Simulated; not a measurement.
**Fe(100) / 1 layer Al(100) / Fe(100): resistance against film thickness**

How does the resistance across the layers grow with the film in Fe(100) / 1 layer Al(100) / Fe(100)?

Program: an electronic-structure code. Level of theory: plane-wave DFT, PBE, PAW files, collinear spin; ballistic transport by layer matching (Landauer), zero bias; PAW set soft_1. Results are calculated unless marked as measured.

This is a report of a sequence of runs, with most program output left out.

## (1) Starting point

The cell holds 14 atoms: 13 Fe and 1 Al. Its edges and angles: a = 2.866 Å, b = 2.866 Å, c = 20.650 Å, α = 90.0°, β = 90.0°, γ = 90.0°. It derives from Fe and Al. Regions: lead, 13 atoms (13 Fe); films, 1 atom (1 Al). The structure is stacked along c, and the current runs across the ab planes.

## (2) With 1 layer

The film is laid into the lead at the lead's in-plane lattice, and the cell closes on the lead's own image. The mesh across the current, 26×26, is finer than the density's, because channels open and close sharply across the zone. Energies from -1 to 1 eV in steps of 0.036 eV cover the slope of the Fermi function at 300 K, so the program can form a conductance.

The input, input.yaml:

```yaml
crystal:
  lattice:
    - [2.8665, 0.0, 0.0]
    - [0.0, 2.8665, 0.0]
    - [0.0, 0.0, 20.6503745808]
  atoms:
    - { symbol: Fe, position: [0.0, 0.0, 0.0347027603], spin: 3.0 }
    - { symbol: Fe, position: [0.5, 0.5, 0.104108281], spin: 3.0 }
    - { symbol: Fe, position: [0.0, 0.0, 0.1735138017], spin: 3.0 }
    - { symbol: Fe, position: [0.5, 0.5, 0.2429193224], spin: 3.0 }
    - { symbol: Fe, position: [0.0, 0.0, 0.3123248431], spin: 3.0 }
    - { symbol: Fe, position: [0.5, 0.5, 0.3817303637], spin: 3.0 }
    - { symbol: Al, position: [0.0, 0.0, 0.4652972397] }
    - { symbol: Fe, position: [0.5, 0.5, 0.5488641156], spin: 3.0 }
    - { symbol: Fe, position: [0.0, 0.0, 0.6182696363], spin: 3.0 }
    - { symbol: Fe, position: [0.5, 0.5, 0.6876751569], spin: 3.0 }
    - { symbol: Fe, position: [0.0, 0.0, 0.7570806776], spin: 3.0 }
    - { symbol: Fe, position: [0.5, 0.5, 0.8264861983], spin: 3.0 }
    - { symbol: Fe, position: [0.0, 0.0, 0.895891719], spin: 3.0 }
    - { symbol: Fe, position: [0.5, 0.5, 0.9652972397], spin: 3.0 }
magnetization:
  spin_polarized: true
kpoints:
  mp_grid: { grid: [13, 13, 2] }
hamiltonian:
  xc: pbe
  pseudopotentials: { kind: paw, paw: { folder: soft_1 } }
scf:
  occupations: { method: fermi_dirac, width: 0.1 }
output:
  transmission: { leads: [[0, 1]], kmesh: [26, 26], e_range: [-1.0, 1.0], de: 0.036 }
  write_potential: true
  write_density: true
  volumetric_format: npy
  elf: true
```

Started as:

```
> dft run input.yaml --threads 4 --pin off --max-ram 8192MiB --backend cpu --events-out ev --progress --plain --runs-dir out
```

Wall time 11 min (4 threads of Arm Neoverse V1, shared host); peak memory 2.2 GiB; 41 min of CPU time.

This step gave:

```
free energy                                                                : -58784.2816 eV
energy at zero smearing                                                    : -58784.0293 eV
Fermi energy                                                               : 16.64 eV
magnetization                                                              : 28.97 μB
absolute magnetization                                                     : 30.81 μB
cell area                                                                  : 8.217 Å²
step of the lead's potential                                               : 8.7 meV
ballistic conductance of the lead                                          : 1.36e15 S/m²
estimated errors of the lead's conductance                                 : 0, 3, 1.1 % (band edges, k-mesh, distance from neutral)
lead conductance per cell                                                  : 1.443 G₀
conductance of the junction                                                : 4.08e14 S/m²
junction conductance per cell                                              : 0.4331 G₀
estimated errors of the junction's conductance                             : 0.4, 1, 4.3, 5.4, 0.8 % (energy step, band edges, k-mesh, leads' steps, distance from neutral)
area resistance that the stack adds (contact term taken off, spin by spin) : 1.534 fΩ m²
```

Per spin. Table of transmission, zone mean by energy, zero at the Fermi level:

```
energy (eV)   T up  T down
     -1.000  0.654   0.557
     -0.892  0.696   0.613
     -0.820  0.847   0.595
     -0.712  0.758   0.507
     -0.640  0.763   0.466
     -0.568  0.781   0.421
     -0.532  0.778   0.412
     -0.424  0.770   0.340
     -0.352  0.760   0.283
     -0.244  0.780   0.267
     -0.136  0.776   0.208
     -0.064  0.801   0.105
      0.008  0.784  0.0686
      0.044  0.769  0.0688
      0.116  0.761  0.0727
      0.224  0.752  0.0562
      0.332  0.753  0.0377
      0.404  0.758  0.0331
      0.512  0.792  0.0323
      0.620  0.832  0.0438
      0.692  0.835  0.0561
      0.800  0.833   0.101
      0.872  0.844  0.0986
      0.980  0.843   0.113
```

Per spin. Open channels, zone mean against energy, zero at the Fermi level:

```
energy (eV)  lead up  lead down
     -1.000     2.75       2.37
     -0.928     2.73       2.26
     -0.856     2.73       2.64
     -0.784     2.48       2.76
     -0.712     2.45       2.63
     -0.676     2.38       2.58
     -0.604     2.34       2.46
     -0.532     2.32       2.15
     -0.460     2.26       2.00
     -0.388     2.21       1.76
     -0.316     2.22       1.39
     -0.244     2.13       1.13
     -0.172     2.14       1.01
     -0.100     2.11      0.950
     -0.028     2.09      0.920
      0.008     1.99      0.896
      0.080     1.83      0.855
      0.152     1.44      0.885
      0.224     1.26      0.831
      0.296     1.06      0.885
      0.368    0.990      0.926
      0.440     1.00      0.956
      0.512     1.03       1.03
      0.584     1.09       1.08
      0.656     1.10       1.24
      0.692     1.11       1.27
      0.764     1.12       1.56
      0.836     1.13       1.80
      0.908     1.13       1.96
      0.980     1.14       2.11
```

Transmission over k1 and k2. At 0.0080 eV from the Fermi level, spin up.

Values, 12 rows by 16 columns, each cell a mean:
```
1.24 0.69 0.26 0.86 0.96 0.78 0.41 0.20 0.16 0.26 0.49 0.94 0.94 0.63 0.30 0.98
0.57 0.38 0.62 0.83 0.93 0.99 0.97 0.97 0.94 0.95 0.98 0.97 0.90 0.76 0.51 0.33
0.44 0.89 0.87 0.91 0.95 0.98 0.98 0.97 0.98 0.97 0.98 0.97 0.94 0.90 0.86 0.95
0.27 0.90 0.97 0.97 0.97 0.96 0.93 0.91 0.90 0.91 0.94 0.97 0.97 0.97 0.97 0.80
0.10 0.45 0.95 0.99 0.96 0.92 0.87 0.83 0.82 0.84 0.89 0.94 0.97 1.00 0.80 0.32
0.25 0.24 0.94 0.99 0.95 0.89 0.83 0.79 0.78 0.80 0.85 0.92 0.97 0.99 0.73 0.10
0.30 0.28 0.96 0.99 0.95 0.90 0.84 0.80 0.79 0.81 0.86 0.92 0.96 0.99 0.76 0.18
0.12 0.69 0.98 0.99 0.97 0.94 0.90 0.87 0.85 0.88 0.91 0.95 0.98 0.99 0.92 0.48
0.38 0.95 0.94 0.95 0.96 0.97 0.95 0.94 0.94 0.94 0.96 0.97 0.96 0.94 0.94 0.97
0.50 0.70 0.78 0.87 0.94 0.98 0.99 0.99 0.99 0.99 0.99 0.97 0.92 0.84 0.74 0.74
0.82 0.31 0.44 0.79 0.92 0.98 0.75 0.63 0.60 0.63 0.87 0.97 0.89 0.67 0.32 0.41
1.41 1.07 0.48 0.60 0.53 0.33 0.17 0.31 0.18 0.21 0.14 0.50 0.54 0.56 0.64 1.28
```
Columns: k1 (b1) from -0.5 to 0.462; rows upwards: k2 (b2) from -0.5 to 0.462.

Open channels over k1 and k2. At 0.0080 eV from the Fermi level, spin up.

Ten even steps from '0' (0.00) to '9' (4.00):
```
55522552222277722222552255
55225552222777772222555225
52255555222757572225555522
52555555522777772255555552
55555555522777772255555555
05555555552777772555555555
02255555555777775555555522
02225555555977795555555222
02222255555577755555522222
02222225555557555555222222
02777777955955595597777772
97757777775599955777777577
57777777777599957777777777
97757777775599955777777577
02777777955955595597777772
02222225555557555555222222
02222255555577755555522222
02225555555977795555555222
02255555555777775555555522
05555555552777772555555555
55555555522777772255555555
52555555522777772255555552
52255555222757572225555522
55225552222777772222555225
55522552222277722222552255
55555500000095900000055555
```
Columns: k1 (b1) from -0.5 to 0.462; rows upwards: k2 (b2) from -0.5 to 0.462.

Transmission over k1 and k2. At 0.0080 eV from the Fermi level, spin down.

Ten even steps from '0' (0.00) to '9' (1.23):
```
94100000000231320000000014
31000000000111110000000001
00000000000000000000000000
00000000000000000000000000
00000000000000000000000000
00000000100000000010000000
00000001100001000011000000
00000011100000000011100000
00000000000000000000000000
00000000000001000000000000
42100000000001000000000012
53100000000000000000000013
21100001001103011001000011
53100000000000000000000013
42100000000001000000000012
00000000000001000000000000
00000000000000000000000000
00000011100000000011100000
00000001100001000011000000
00000000100000000010000000
00000000000000000000000000
00000000000000000000000000
00000000000000000000000000
31000000000111110000000001
94100000000231320000000014
99300000000452540000000039
```
Columns: k1 (b1) from -0.5 to 0.462; rows upwards: k2 (b2) from -0.5 to 0.462.

Spin density in the ca plane at fractional y = 0.000, with atoms of Fe and Al within 0.2 Å of it.

Ten even steps from '0' (0.0 e/Å³) to '9' (4.4 e/Å³), each cell a mean:
```
74000004630000146200000000000000374000004630
10000000100000011000000000000000010000001100
00000000000000000000000000000000000000000000
00000000000000000000000000000000000000000000
00000000000000000000000000000000000000000000
00000000000000000000000000000000000000000000
42000002410000024100000000000000142000002410
95100015951000179400000000000000596100016950
```
Columns run along c (16.0 Å, from fractional 0.04 to 0.81 of the cell), rows up along a (2.9 Å). Atoms in or near the plane, at fractional coordinates: Fe at (0.17, 0.00), Fe at (0.31, 0.00), Al at (0.47, 0.00), Fe at (0.62, 0.00), Fe at (0.76, 0.00).

ELF of down spins in the ca plane at fractional y = 0.000, with atoms of Fe and Al within 0.2 Å of it. It is the smooth field of the valence electrons, not physical close to the nuclei.

Ten even steps from '0' (0.06) to '9' (0.91), each cell a mean:
```
86114116851241278501465100156410686114116851
22135312211453122113556422465431222135312211
01345531013554310145455666654443101355531013
34554554345545543455445677654455434554554345
22455542234555422355445677654454322455542234
01245421012454100124456544665442101245421012
64124214641352156302465200365421464125214641
97114117971140289601465021156400797114117971
```
Columns run along c (16.0 Å, from fractional 0.04 to 0.81 of the cell), rows up along a (2.9 Å). Atoms in or near the plane, at fractional coordinates: Fe at (0.17, 0.00), Fe at (0.31, 0.00), Al at (0.47, 0.00), Fe at (0.62, 0.00), Fe at (0.76, 0.00).

Valence density in the ca plane at fractional y = 0.000, with atoms of Fe and Al within 0.2 Å of it. It is the smooth field of the valence electrons, not physical close to the nuclei.

Ten steps, logarithmic in the rise over the least value, from '0' (0 e/Å³) to '9' (28 e/Å³), each cell a mean:
```
98411148973111489721000000000013798411148973
54211124542111245411000000000011454211124541
11111111111111111111000000000011111111111111
11111111111111111111100000000111111111111111
11111111111111111111100000000111111111111111
32111112321111133211000000000011232111113321
76311136762111377521000000000012676311136762
98511148984111599731000000000013898411158983
```
Columns run along c (16.0 Å, from fractional 0.04 to 0.81 of the cell), rows up along a (2.9 Å). Atoms in or near the plane, at fractional coordinates: Fe at (0.17, 0.00), Fe at (0.31, 0.00), Al at (0.47, 0.00), Fe at (0.62, 0.00), Fe at (0.76, 0.00).

The lead's potential steps by 8.7 meV from period to period, small in itself. The program estimates the junction's conductance to 4.3 % from the k-mesh, 0.8 % from the leads' distance from neutral and 5.4 % from their steps.

By hand: 1/G − 1/G_lead = 1/0.4084 − 1/1.361 = 1.71 fΩ m² with G in 10¹⁵ S/m²; the program, which takes the two spins apart, gives 1.53.

## (3) With 3 layers, k-mesh 13×13×1, film layers 3

The stack now holds 3 film layers; the k-mesh follows the cell, and the energies span -0.27 to 0.27 eV.

System of this step: Fe(100) / 3 layers Al(100) / Fe(100). The cell holds 16 atoms: 13 Fe and 3 Al. Its edges and angles: a = 2.866 Å, b = 2.866 Å, c = 24.687 Å, α = 90.0°, β = 90.0°, γ = 90.0°. It derives from Fe and Al. Regions: lead, 13 atoms (13 Fe); films, 3 atoms (3 Al). The structure is stacked along c, and the current runs across the ab planes.

The input, input.yaml:

```yaml
crystal:
  lattice:
    - [2.8665, 0.0, 0.0]
    - [0.0, 2.8665, 0.0]
    - [0.0, 0.0, 24.6866237424]
  atoms:
    - { symbol: Fe, position: [0.0, 0.0, 0.0290288785], spin: 3.0 }
    - { symbol: Fe, position: [0.5, 0.5, 0.0870866354], spin: 3.0 }
    - { symbol: Fe, position: [0.0, 0.0, 0.1451443923], spin: 3.0 }
    - { symbol: Fe, position: [0.5, 0.5, 0.2032021492], spin: 3.0 }
    - { symbol: Fe, position: [0.0, 0.0, 0.2612599061], spin: 3.0 }
    - { symbol: Fe, position: [0.5, 0.5, 0.319317663], spin: 3.0 }
    - { symbol: Al, position: [0.0, 0.0, 0.3892214015] }
    - { symbol: Al, position: [0.5, 0.5, 0.4709711215] }
    - { symbol: Al, position: [0.0, 0.0, 0.5527208416] }
    - { symbol: Fe, position: [0.5, 0.5, 0.6226245801], spin: 3.0 }
    - { symbol: Fe, position: [0.0, 0.0, 0.680682337], spin: 3.0 }
    - { symbol: Fe, position: [0.5, 0.5, 0.7387400939], spin: 3.0 }
    - { symbol: Fe, position: [0.0, 0.0, 0.7967978508], spin: 3.0 }
    - { symbol: Fe, position: [0.5, 0.5, 0.8548556077], spin: 3.0 }
    - { symbol: Fe, position: [0.0, 0.0, 0.9129133646], spin: 3.0 }
    - { symbol: Fe, position: [0.5, 0.5, 0.9709711215], spin: 3.0 }
magnetization:
  spin_polarized: true
kpoints:
  mp_grid: { grid: [13, 13, 1] }
hamiltonian:
  xc: pbe
  pseudopotentials: { kind: paw, paw: { folder: soft_1 } }
scf:
  occupations: { method: fermi_dirac, width: 0.1 }
output:
  transmission:
    leads: [[0, 1]]
    kmesh: [26, 26]
    e_range: [-0.27, 0.27]
    de: 0.036
  write_potential: true
  write_density: true
  volumetric_format: npy
```

It took 4.8 min on 4 threads; peak memory 1.7 GiB.

This step gave:

| Item | Value |
| --- | --- |
| free energy | -59859.1635 eV |
| energy at zero smearing | -59858.9093 eV |
| Fermi energy | 15.21 eV |
| magnetization | 28.79 μB |
| absolute magnetization | 30.82 μB |
| step of the lead's potential | 7.9 meV |
| estimated errors of the lead's conductance | 0, 3, 1.3 % (band edges, k-mesh, distance from neutral) |
| lead conductance per cell | 1.441 G₀ |
| conductance of the junction | 4.68e14 S/m² |
| junction conductance per cell | 0.4960 G₀ |
| estimated errors of the junction's conductance | 0.1, 0.2, 7.4, 5.4, 0.7 % (energy step, band edges, k-mesh, leads' steps, distance from neutral) |
| area resistance that the stack adds (contact term taken off, spin by spin) | 1.401 fΩ m² |

Per spin. Transmission, zone mean against energy, zero at the Fermi level:

```
energy (eV)   T up  T down
     -0.270  0.639   0.431
     -0.234  0.638   0.394
     -0.198  0.618   0.348
     -0.162  0.607   0.321
     -0.126  0.631   0.318
     -0.090  0.666   0.318
     -0.054  0.673   0.347
     -0.018  0.673   0.350
      0.018  0.667   0.319
      0.054  0.654   0.279
      0.090  0.664   0.277
      0.126  0.652   0.270
      0.162  0.639   0.264
      0.198  0.634   0.260
      0.234  0.612   0.226
      0.270  0.627   0.219
```

The conductance of the junction is 4.7e14 S/m², 15 % over the 4.1e14 S/m² of the last finished run.

## (4) With 5 layers, k-mesh 13×13×1, film layers 5

The stack now holds 5 film layers; the k-mesh follows the cell, and the energies span -0.27 to 0.27 eV.

System of this step: Fe(100) / 5 layers Al(100) / Fe(100). The cell holds 18 atoms: 13 Fe and 5 Al. Cell: a = 2.866 Å, b = 2.866 Å, c = 28.723 Å, α = 90.0°, β = 90.0°, γ = 90.0°. It derives from Fe and Al. Regions: lead, 13 atoms (13 Fe); films, 5 atoms (5 Al). The structure is stacked along c, and the current runs across the ab planes.

input.yaml, the sections that differ from step 3:

```yaml
crystal:
  lattice:
    - [2.8665, 0.0, 0.0]
    - [0.0, 2.8665, 0.0]
    - [0.0, 0.0, 28.7228729041]
  atoms:
    - { symbol: Fe, position: [0.0, 0.0, 0.0249496282], spin: 3.0 }
    - { symbol: Fe, position: [0.5, 0.5, 0.0748488846], spin: 3.0 }
    - { symbol: Fe, position: [0.0, 0.0, 0.124748141], spin: 3.0 }
    - { symbol: Fe, position: [0.5, 0.5, 0.1746473975], spin: 3.0 }
    - { symbol: Fe, position: [0.0, 0.0, 0.2245466539], spin: 3.0 }
    - { symbol: Fe, position: [0.5, 0.5, 0.2744459103], spin: 3.0 }
    - { symbol: Al, position: [0.0, 0.0, 0.3345265051] }
    - { symbol: Al, position: [0.5, 0.5, 0.4047884385] }
    - { symbol: Al, position: [0.0, 0.0, 0.4750503718] }
    - { symbol: Al, position: [0.5, 0.5, 0.5453123051] }
    - { symbol: Al, position: [0.0, 0.0, 0.6155742384] }
    - { symbol: Fe, position: [0.5, 0.5, 0.6756548333], spin: 3.0 }
    - { symbol: Fe, position: [0.0, 0.0, 0.7255540897], spin: 3.0 }
    - { symbol: Fe, position: [0.5, 0.5, 0.7754533461], spin: 3.0 }
    - { symbol: Fe, position: [0.0, 0.0, 0.8253526025], spin: 3.0 }
    - { symbol: Fe, position: [0.5, 0.5, 0.875251859], spin: 3.0 }
    - { symbol: Fe, position: [0.0, 0.0, 0.9251511154], spin: 3.0 }
    - { symbol: Fe, position: [0.5, 0.5, 0.9750503718], spin: 3.0 }
# magnetization, kpoints, hamiltonian, scf, output: as in step 3
```

The job ended after 5.6 min (4 threads; peak memory 2 GiB; 20 min of CPU time).

Numbers from this step:

```yaml
free_energy: -60934.2718 eV
energy_at_zero_smearing: -60934.0060 eV
fermi_energy: 14.17 eV
magnetization: 28.70 μB
absolute_magnetization: 30.71 μB
step_of_the_lead_s_potential: 7.3 meV
estimated_errors_of_the_lead_s_conductance: 0, 3, 1.4 % (band edges, k-mesh, distance from neutral)
lead_conductance_per_cell: 1.440 G₀
conductance_of_the_junction: 3.22e14 S/m²
junction_conductance_per_cell: 0.3412 G₀
estimated_errors_of_the_junction_s_conductance: 0.2, 0.4, 8.5, 5.2, 1 % (energy step, band edges, k-mesh, leads' steps, distance from neutral)
area_resistance_that_the_stack_adds_contact_term_taken_off_spin_by_spin: 2.324 fΩ m²
```

Per spin. Transmission, zone mean against energy, zero at the Fermi level:

```
energy (eV)   T up  T down
     -0.270  0.538   0.217
     -0.234  0.524   0.247
     -0.198  0.504   0.220
     -0.162  0.508   0.195
     -0.126  0.519   0.171
     -0.090  0.542   0.178
     -0.054  0.552   0.158
     -0.018  0.557   0.143
      0.018  0.537   0.124
      0.054  0.527   0.129
      0.090  0.538   0.116
      0.126  0.539   0.120
      0.162  0.538   0.126
      0.198  0.555   0.143
      0.234  0.539   0.152
      0.270  0.529   0.149
```

The conductance of the junction is 3.2e14 S/m², 31 % under the 4.7e14 S/m² of the last finished run.

(Continued in part 2 of 2.)

[Logs are printed without paths, hosts, clocks, repeated set-up lines and the standing remarks that a program may print on its own settings, such as how far it seeks lower states.]

[Hosts, paths, dates, database ids (printed as entryN), source tags and the programs' standing remarks are cut or masked in the printed files.]
